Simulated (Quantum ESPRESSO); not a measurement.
The steps of a band-structure calculation for MnFe3 (P1, 4 atoms in the cell) with Quantum ESPRESSO.

Method: LDA (PZ), PSlibrary ultrasoft (LDA) pseudopotentials (plane waves; Quantum ESPRESSO 7.5).

Step 1 (scf):

```fortran
&CONTROL
    calculation = 'scf'
    prefix = 'mnfe3'
    outdir = './work'
    pseudo_dir = './'
    tprnfor = .true.
    tstress = .true.
/
&SYSTEM
    ibrav = 0
    celldm(1) = 4.6681526511
    nat = 4
    ntyp = 2
    ecutwfc = 65
    ecutrho = 650
    occupations = 'smearing'
    smearing = 'fermi-dirac'
    degauss = 0.0099958
/
&ELECTRONS
    conv_thr = 1.0e-11
/
ATOMIC_SPECIES
Mn    54.9380  Mn.pz-spn-rrkjus_psl.1.0.0.UPF
Fe    55.8450  Fe.pz-n-rrkjus_psl.1.0.0.UPF
CELL_PARAMETERS {alat}
   1.0000000000     0.0000000000     0.0000000000
  -0.5000000000     0.8660253089     0.0000000000
   0.0000000000     0.0000000000     3.1682805188
ATOMIC_POSITIONS {angstrom}
Mn    1.0846517775    0.6706890841    0.0060029562
Fe    1.3117792019    0.7548287364    3.9488103181
Fe   -0.0264628745    1.3927283862    2.0342038379
Fe    0.1003094248    1.4604037933    5.7507928877
K_POINTS {automatic}
6 6 2  0 0 0
```

Step 2 (bands):

```fortran
&CONTROL
    calculation = 'bands'
    prefix = 'mnfe3'
    outdir = './work'
    pseudo_dir = './'
    verbosity = 'high'
/
&SYSTEM
    ibrav = 0
    celldm(1) = 4.6681526511
    nat = 4
    ntyp = 2
    ecutwfc = 65
    ecutrho = 650
    occupations = 'smearing'
    smearing = 'fermi-dirac'
    degauss = 0.0099958
    nbnd = 28
/
&ELECTRONS
    conv_thr = 1.0e-11
    startingwfc = 'random'
    diago_thr_init = 1.0d-6
    diagonalization = 'cg'
/
ATOMIC_SPECIES
Mn    54.9380  Mn.pz-spn-rrkjus_psl.1.0.0.UPF
Fe    55.8450  Fe.pz-n-rrkjus_psl.1.0.0.UPF
CELL_PARAMETERS {alat}
   1.0000000000     0.0000000000     0.0000000000
  -0.5000000000     0.8660253089     0.0000000000
   0.0000000000     0.0000000000     3.1682805188
ATOMIC_POSITIONS {angstrom}
Mn    1.0846517775    0.6706890841    0.0060029562
Fe    1.3117792019    0.7548287364    3.9488103181
Fe   -0.0264628745    1.3927283862    2.0342038379
Fe    0.1003094248    1.4604037933    5.7507928877
K_POINTS {crystal_b}
12
  0.00000000   0.00000000   0.00000000  15  ! G
  0.50000000   0.00000000   0.00000000   8  ! M
  0.33333333   0.33333333   0.00000000  17  ! K
  0.00000000   0.00000000   0.00000000   4  ! G
  0.00000000   0.00000000   0.50000000  15  ! A
  0.50000000   0.00000000   0.50000000   8  ! L
  0.33333333   0.33333333   0.50000000  17  ! H
  0.00000000   0.00000000   0.50000000   1  ! A
  0.50000000   0.00000000   0.50000000   4  ! L
  0.50000000   0.00000000   0.00000000   1  ! M
  0.33333333   0.33333333   0.00000000   4  ! K
  0.33333333   0.33333333   0.50000000   1  ! H
```

Step 3 (bands.x):

```fortran
&BANDS
    prefix = 'mnfe3'
    outdir = './work'
    filband = 'bands.dat'
    lsym = .false.
/
```

Output of bands (abridged):

```
     file Mn.pz-spn-rrkjus_psl.1.0.0.UPF: wavefunction(s)  3S 3P renormalized
     file Fe.pz-n-rrkjus_psl.1.0.0.UPF: wavefunction(s)  3D renormalized

     Atomic positions and unit cell read from directory:
     ./work/mnfe3.save/
     G-vector sticks info
     --------------------
     sticks:   dense  smooth     PW     G-vecs:    dense   smooth      PW
     Sum         967     379    121                77947    19653    3415

   [... lines left out ...]
     unit-cell volume          =     279.1190 (a.u.)^3
     number of k points=    95  Fermi-Dirac smearing, width (Ry)=  0.0100
   [... lines left out ...]
        k(    2) = (   0.0333333   0.0192450   0.0000000), wk =   0.0210526
        k(    3) = (   0.0666667   0.0384900   0.0000000), wk =   0.0210526
   [... 92 lines left out ...]

     Dense  grid:    77947 G-vectors     FFT dimensions: (  40,  40, 125)

     Smooth grid:    19653 G-vectors     FFT dimensions: (  24,  24,  75)

     The potential is recalculated from file :
     ./work/mnfe3.save/charge-density

     Band Structure Calculation
     CG style diagonalization

     ethr =  1.00E-06,  avg # of iterations = 50.6

     End of band structure calculation

          k = 0.0000 0.0000 0.0000 (  2431 PWs)   bands (ev):

   -62.5075 -31.6904 -31.2475 -31.2082   7.1686   9.5572   9.7130  11.1158
    13.8346  14.0135  14.1286  14.1787  14.2133  14.2903  14.5785  14.6004
    14.7430  15.1431  15.2038  15.3352  15.4069  16.3545  16.4426  16.5936
    16.7191  16.7950  16.9320  17.2438

          k = 0.0333 0.0192 0.0000 (  2437 PWs)   bands (ev):

   -62.5063 -31.6893 -31.2545 -31.2098   7.2097   9.5919   9.7484  11.1429
    13.7930  13.9762  14.1455  14.1825  14.2291  14.2980  14.5610  14.6097
    14.7743  15.1383  15.2082  15.3329  15.3885  16.2150  16.3603  16.4701
    16.5938  16.8786  17.2236  17.4150

   [... 93 blocks of this kind left out ...]
```

Output of bands.x (abridged):

```
     Reading xml data from directory:

     ./work/mnfe3.save/
     file Mn.pz-spn-rrkjus_psl.1.0.0.UPF: wavefunction(s)  3S 3P renormalized
     file Fe.pz-n-rrkjus_psl.1.0.0.UPF: wavefunction(s)  3D renormalized

     G-vector sticks info
     --------------------
     sticks:   dense  smooth     PW     G-vecs:    dense   smooth      PW
     Sum         967     379    121                77947    19653    3415

     Reading collected, re-writing distributed wavefunctions
     high-symmetry point:  0.0000 0.0000 0.0000   x coordinate   0.0000
     high-symmetry point:  0.5000 0.2887 0.0000   x coordinate   0.5774
     high-symmetry point:  0.3333 0.5774 0.0000   x coordinate   0.9107
     high-symmetry point:  0.0000 0.0000 0.0000   x coordinate   1.5774
     high-symmetry point:  0.0000 0.0000 0.1578   x coordinate   1.7352
     high-symmetry point:  0.5000 0.2887 0.1578   x coordinate   2.3125
     high-symmetry point:  0.3333 0.5774 0.1578   x coordinate   2.6458
     high-symmetry point:  0.0000 0.0000 0.1578   x coordinate   3.3125
     high-symmetry point:  0.5000 0.2887 0.1578   x coordinate   3.3125
     high-symmetry point:  0.5000 0.2887 0.0000   x coordinate   3.4703
     high-symmetry point:  0.3333 0.5774 0.0000   x coordinate   3.4703
     high-symmetry point:  0.3333 0.5774 0.1578   x coordinate   3.6281

     Plottable bands (eV) written to file bands.dat.gnu
     Bands written to file bands.dat

   JOB DONE.
```

The starting cell comes from a database of computed structures (which also holds hypothetical and non-ambient phases and stackings), without a prior relaxation at this level. Its atoms were displaced at random from the sites of space group no. 187. Spin polarisation is off.
